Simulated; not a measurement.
The program is run on Sr2Mg (C2/m, 6 atoms in the cell), and the run fails. The aim is a self-consistent single point with DFT, PBEsol, plane waves, default PAW files made with PBE.

Cell that was meant: a = 7.4246 Å, b = 7.4246 Å, c = 9.6533 Å, α = 110.10°, β = 110.10°, γ = 31.35°.

Part of the input:

Input for the program:
```yaml
    - [7.148503, 2.005831, 0.000000]
    - [-3.446063, 0.000000, 9.017215]
  atoms:
    - { symbol: Sr, position_ang: [0.332076, 0.332079, 0.868881] }
    - { symbol: Sr, position_ang: [0.667922, 0.667920, 0.131119] }
    - { symbol: Sr, position_ang: [0.032750, 0.032751, 0.712946] }
    - { symbol: Sr, position_ang: [0.967249, 0.967252, 0.287054] }
    - { symbol: Mg, position_ang: [0.677532, 0.677532, 0.537056] }
    - { symbol: Mg, position_ang: [0.322474, 0.322469, 0.462944] }
kpoints:
  mp_grid: { grid: [6, 6, 3] }
hamiltonian:
```

Log, with long lists cut:

```
SCF iter   1: F=—  HF=-261871.035871 eV  |F-HF|=—  |Δ(HF+E_count)|=         —  Δρ=7.30e0  dr2=2.92e5  ethr=1.77e-3  ⟨swp⟩=93.0  Hψ=151466  notcnv=114  defer=1902
all-band conjugate gradients solve this SCF's bands
preconditioner: auto → Resta (q_TF=auto, 2.139 Å⁻¹)
   [... lines left out ...]
SCF iter  17: F=—  HF=-9178.778485 eV  |F-HF|=—  |Δ(HF+E_count)|=   6.98e-6  S|Δr|=    0.00e0  Δρ=2.60e-5  dr2=1.47e-6  ethr=2.60e-8  ⟨swp⟩=4.0  Hψ=3833  notcnv=0  defer=66
SCF iter  18: F=—  HF=-9178.778487 eV  |F-HF|=—  |Δ(HF+E_count)|=   2.68e-6  S|Δr|=    0.00e0  Δρ=1.48e-5  dr2=3.60e-7  ethr=2.45e-9  ⟨swp⟩=6.6  Hψ=5889  notcnv=0  defer=65
SCF iter  19: F=-9178.778488 eV  HF=-9178.778488 eV  |F-HF|=5.83e-8  |Δ(HF+E_count)|=   5.89e-7  S|Δr|=    0.00e0  Δρ=5.57e-6  dr2=5.30e-8  ethr=1.67e-10  ⟨swp⟩=171.9  Hψ=56665  notcnv=0
Error: refused after 19 iterations: one_centre_occupation = 2.22e1 (threshold 2.00e0); read on the Mg atom at site 5 (counted from 0), in its partial waves of l = 2. The loop had accepted its state. The figure is how many electrons the atom's PAW partial-wave expansion lays in one spin orbital inside its sphere. Of a state that the partial waves describe, at an atom whose sphere does not reach far into another's, it is at most what a level can hold: about one, and more with the corrected tetrahedra; the threshold leaves room over one. Most likely the run has filled a ghost state, a level that the dataset's projectors bind and the atom lacks (a dataset that is sound under one [...]
```

What is wrong, and how is it fixed?

The fault is this: fractional positions typed under position_ang. Numbers meant as fractions of the cell vectors were read as lengths, or the reverse, so the atoms sit in the wrong places. To fix it, make label and numbers agree, by changing either. The run ended without a result after 19 iterations.

An input that runs soundly differs in these lines (not the only fix; some lines may just follow from the change or write a value another way):
```diff
-    - { symbol: Sr, position_ang: [0.332076, 0.332079, 0.868881] }
-    - { symbol: Sr, position_ang: [0.667922, 0.667920, 0.131119] }
-    - { symbol: Sr, position_ang: [0.032750, 0.032751, 0.712946] }
-    - { symbol: Sr, position_ang: [0.967249, 0.967252, 0.287054] }
-    - { symbol: Mg, position_ang: [0.677532, 0.677532, 0.537056] }
-    - { symbol: Mg, position_ang: [0.322474, 0.322469, 0.462944] }
+    - { symbol: Sr, position_ang: [1.753535, -0.000000, 7.834878] }
+    - { symbol: Sr, position_ang: [9.097408, 0.000000, 1.182337] }
+    - { symbol: Sr, position_ang: [-1.988644, -0.000000, 6.428823] }
+    - { symbol: Sr, position_ang: [12.839587, 0.000000, 2.588392] }
+    - { symbol: Mg, position_ang: [7.835908, 0.000000, 4.842785] }
+    - { symbol: Mg, position_ang: [3.015035, 0.000000, 4.174430] }
```

With that input, the run converged in 8 iterations: free energy E − TS (on the zero of these files) -17792.9598 eV; Fermi level (on the code's own zero) 5.11 eV; pressure -0.77 GPa; largest force (vector length) 0.071 eV/Å (DFT, PBEsol, plane waves, default PAW files made with PBE).

On the sound input: the starting cell comes from a database of computed structures (which also holds hypothetical and non-ambient phases and stackings), without a prior relaxation at this level. Its lattice was rescaled by a random factor within 2.5 % of one. The program's pressure includes its estimate of the finite-basis (Pulay) stress.
